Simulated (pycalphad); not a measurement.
# Effect of Al content in Mg-Al-Cu

Source of the numbers: pycalphad with the COST 507 light-alloy database (1999); pressure 1 atm. The data set is of 1999 and partly superseded. Amounts are mole fractions of atoms.

```
alloy                       liquidus (K)  first solid  solidus (K)                       phases at 500 K
--------------------------  ------------  -----------  -----------  ------------------------------------
Mg-0.1023Al-12.67Cu (wt.%)             ?          hcp          754                                     ?
Mg-0.2148Al-12.67Cu (wt.%)           876          hcp          754  hcp 0.85, CUMG2 0.14, LAVES_C15 0.01
Mg-0.4296Al-12.67Cu (wt.%)           875          hcp          754  hcp 0.85, CUMG2 0.13, LAVES_C15 0.02
Mg-0.6442Al-12.67Cu (wt.%)           875          hcp          754  hcp 0.85, CUMG2 0.12, LAVES_C15 0.03
Mg-1.288Al-12.66Cu (wt.%)            872          hcp          754  hcp 0.86, CUMG2 0.08, LAVES_C15 0.06
Mg-1.716Al-12.65Cu (wt.%)            870          hcp          754  hcp 0.87, LAVES_C15 0.08, CUMG2 0.05
```

Task: What belongs in the gaps?

Result: 
- Mg-0.1023Al-12.67Cu (wt.%), liquidus (K): 877
- Mg-0.1023Al-12.67Cu (wt.%), phases at 500 K: hcp 0.84, CUMG2 0.15, LAVES_C15 under 0.01

Database names, with the compositions (at.%) that they take in these runs: CUMG2: Mg 67 Cu 33; LAVES_C15: Cu 45-47 Mg 33 Al 19-22.
